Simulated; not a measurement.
**Worked example: self-consistent single point of CdS (P3m1, 4 atoms in the cell) in the unnamed code**

Computed with PBEsol, default PAW files made with PBE (plane waves; the unnamed code).

This input was run:

Input for the unnamed code:
```yaml
crystal:
  lattice:
    - [2.07621000, -3.59610100, 0.00000000]
    - [2.07621000, 3.59610100, 0.00000000]
    - [0.00000000, 0.00000000, 6.74016000]
  atoms:
    - { symbol: Cd, position: [0.66666700, 0.33333300, 0.50741800] }
    - { symbol: Cd, position: [0.33333300, 0.66666700, 0.00000000] }
    - { symbol: S, position: [0.66666700, 0.33333300, 0.87700000] }
    - { symbol: S, position: [0.33333300, 0.66666700, 0.37700000] }
basis:
  ecutwfc: 30.9 Ry
kpoints:
  mp_grid:
    grid: [7, 7, 4]
hamiltonian:
  xc: pbesol
  pseudopotentials:
    kind: paw
scf:
  occupations:
    method: fermi_dirac
    width: 0.0015 Ry
output:
  forces: true
  eigenvalues: true
  stress: true
```

Output (repeated stretches shortened):

```
WARN the atoms were moved onto the symmetric positions of the space group found under crystal.symmetry.tolerance 1.0e-5 (fractional …
WARN dft: RAYON_NUM_THREADS=1 ignored (pool sized by the plan → 1); use --threads N
Pseudopotentials: kind: paw
Pseudopotential: Cd, paw, valence charge 20
Pseudopotential: S, paw, valence charge 6
Crystal: 4 atoms, lattice volume = 100.648 Å³
Basis set: ecut = 420.4159175005146 eV, 1973 PW (Γ), exchange–correlation on 60×60×96 points (8 copies of the dense FFT grid, shifted against one another)
Bands: 32, of which v1, the nominal top of the filled ones, is band 26 counted from 1 (25 counted from 0)
Symmetry: 6 space group operations
Space group: P3m1 (ITA 156), of the structure as read, at distance tolerance 4.7e-5 Å
k-points: 28 of 196 (time reversal used)
PAW frozen core: Cd, regenerated for the run's functional, and the local potential with it
PAW frozen core: S, regenerated for the run's functional, and the local potential with it
Initial density: superposition of atomic densities (neutral atoms: chi_scale 0, normalization atom), corrected by the library's trained network
Initial wavefunctions: pseudopotential atomic-orbital guess
Eigensolver: davidson
Functional: x = pbesol(κ = 0.804, μ = 0.12345679012345678), c = pbesol(β = 0.046)
SCF iter   1: F=—  HF=-18140.448205 eV  |F-HF|=—  |Δ(HF+E_count)|=         —  Δρ=5.19e-3  dr2=3.70e-2  ethr=1.77e-3  ⟨swp⟩=6.2  Hψ=3671  notcnv=0
all-band conjugate gradients solve this SCF's bands
preconditioner: auto → Resta (q_TF=auto, 2.444 Å⁻¹)
SCF iter   2: F=—  HF=-18140.439107 eV  |F-HF|=—  |Δ(HF+E_count)|=   9.10e-3  Δρ=1.97e-3  dr2=6.30e-3  ethr=7.11e-5  ⟨swp⟩=2.9  Hψ=1718  notcnv=0  defer=48
SCF iter   3: F=—  HF=-18140.437525 eV  |F-HF|=—  |Δ(HF+E_count)|=   1.58e-3  Δρ=4.68e-4  dr2=2.61e-4  ethr=1.21e-5  ⟨swp⟩=2.0  Hψ=1426  notcnv=0  defer=48
SCF iter   4: F=—  HF=-18140.437602 eV  |F-HF|=—  |Δ(HF+E_count)|=   7.77e-5  Δρ=2.03e-4  dr2=5.91e-5  ethr=5.01e-7  ⟨swp⟩=2.8  Hψ=1397  notcnv=0  defer=48
SCF iter   5: F=—  HF=-18140.437644 eV  |F-HF|=—  |Δ(HF+E_count)|=   4.20e-5  Δρ=5.17e-5  dr2=3.75e-6  ethr=1.14e-7  ⟨swp⟩=2.6  Hψ=1454  notcnv=0  defer=48
SCF iter   6: F=—  HF=-18140.437652 eV  |F-HF|=—  |Δ(HF+E_count)|=   7.74e-6  Δρ=1.44e-5  dr2=2.96e-7  ethr=7.21e-9  ⟨swp⟩=2.0  Hψ=1352  notcnv=0  defer=48
SCF iter   7: F=-18140.437653 eV  HF=-18140.437653 eV  |F-HF|=3.79e-8  |Δ(HF+E_count)|=   6.76e-7  Δρ=3.41e-6  dr2=1.76e-8  ethr=1.92e-10  ⟨swp⟩=8.3  Hψ=4001  notcnv=0
SCF 1 converged in 7 iterations: F = -18140.437653 eV  dr2 = 1.76e-8
SCF converged after 7 iterations
Free energy (F): -18140.437653 eV
Harris-Foulkes:  -18140.437653 eV  (|F-HF|=3.79e-8)
Internal energy: -18140.437653 eV  (E = F + TS)
E sigma→0 (E₀):  -18140.437653 eV
Fermi energy:    7.138920 eV
--- Per-component energies (eV) ---
  E_band       = -1026.334879
  E_kinetic    = 1221.814747
  E_local      = -8079.777996  (includes V_loc(G=0)·N_el)
  E_nonlocal   = 130.915185
  E_hartree    = 3702.983569
  E_xc         = -542.065911
  E_vxc        = -615.369200  (∫ρ·V_xc dr)
  E_paw        = -9196.581084  (= ΣΔE_a)
  E_vpaw       = -1089.886119  (= ΣTr[D̂ρ^β])
  E_aug_tail   = 0.000029  (compensation charges beyond the density's cutoff)
  E_ewald      = -5378.534010
  E_core_change = 0.807818  (= ΣΔE_core)
  E_smearing   = -0.000000  (= −TS)
  E_closure    = -0.000000  (closes the sum)
  Σ components = -18140.437653   (vs F -18140.437653, Δ=0.00e0)
--- Forces (eV/Å), atoms counted from 1 ---
  atom   1  Cd    -0.00000000     0.00000000    -0.33890352
  atom   2  Cd     0.00000000    -0.00000000     0.07853105
  atom   3  S      0.00000000     0.00000000     0.19817311
  atom   4  S      0.00000000    -0.00000000     0.06222896
  max |Σ_I F_I| component: 2.96e-5 eV/Å
--- Stress (GPa, compression-positive) ---
       -1.381305       0.000000       0.000000
        0.000000      -1.381305       0.000000
        0.000000       0.000000      -0.371003
  P = ⅓ Tr σ = -1.0445 GPa (-10.445 kbar)
  The stress holds the Pulay correction. Without it, at fixed plane waves, as pw.x and ABINIT print it: P = -1.0669 GPa
--- Band table (eV; the first three rows and the last of 28) ---
  k-point 0: bands = ["-94.5961", "-94.5291", "-55.6993", "-55.6993", "-55.6961", "-55.6327", "-55.6304", "-55.6304", "-5.7149", "-5.2310", "-1.0730", "-1.0586", "-1.0586", "-0.9213", "-0.9213", "-0.6461", "-0.6461", "-0.5373", "-0.5373", "-0.2158", [...]
  k-point 1: bands = ["-94.5961", "-94.5291", "-55.6993", "-55.6993", "-55.6961", "-55.6327", "-55.6304", "-55.6304", "-5.6569", "-5.2853", "-1.0541", "-1.0541", "-1.0293", "-0.9332", "-0.9332", "-0.6322", "-0.6322", "-0.5447", "-0.5447", "-0.4892", [...]
  k-point 2: bands = ["-94.5961", "-94.5291", "-55.6992", "-55.6992", "-55.6961", "-55.6327", "-55.6304", "-55.6304", "-5.5701", "-5.3685", "-1.0484", "-1.0484", "-0.9461", "-0.9461", "-0.8815", "-0.8180", "-0.6148", "-0.6148", "-0.5558", "-0.5558", [...]
  k-point 27: bands = ["-94.5961", "-94.5291", "-55.6996", "-55.6995", "-55.6961", "-55.6327", "-55.6308", "-55.6307", "-5.2703", "-5.0717", "-0.9033", "-0.8790", "-0.8766", "-0.8094", "-0.6725", "-0.6595", "-0.6044", "-0.5657", "-0.1113", [...]
```

The run converged in 7 iterations.

The starting cell has typed, rounded lattice constants, without a prior relaxation at this level. Its lattice was rescaled by up to half a per cent. One atom was moved a little off its site on purpose. The unnamed code's pressure includes its estimate of the finite-basis (Pulay) stress.
